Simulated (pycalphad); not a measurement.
CALPHAD calculation (pycalphad, COST 507 light-alloy database (1999)), 1 atm. These are 1990s assessments: newer ones move some temperatures and phases. The system is extrapolated from its subsystems; higher-order compounds may be missing. Amounts are mole fractions of atoms.

### Question
Give the equilibrium state of Al-2.184Cu-5.329Zn (wt.%) at 587 °C.

### Answer
```
T = 860.00 K, P = 101325 Pa, N = 1 mol of atoms
G = -34897 J/mol, H = 15920 J/mol, S = 59.09 J/(mol K)  (SER reference)
chemical potentials (J/mol): Al -33761, Cu -85914, Zn -61134
phase             fraction      x(Al)      x(Cu)      x(Zn)
FCC_A1              0.9944     0.9679     0.0092     0.0228
LIQUID              0.0056     0.8535     0.0951     0.0514
```

### Question
Give the equilibrium state of Al-2.184Cu-5.329Zn (wt.%) at 227 °C.

### Answer
FCC_A1, fraction 0.973, with 0.17 Cu, 5.5 Zn wt.%; ALCU_THETA, fraction 0.027, with 54.0 Cu, no Zn wt.%.

Database names, with the compositions (at.%) that they take in these runs: ALCU_THETA: Al 67 Cu 33. FCC_A1 is fcc. An entry "none" or "no" means that the model of the phase leaves that element out.
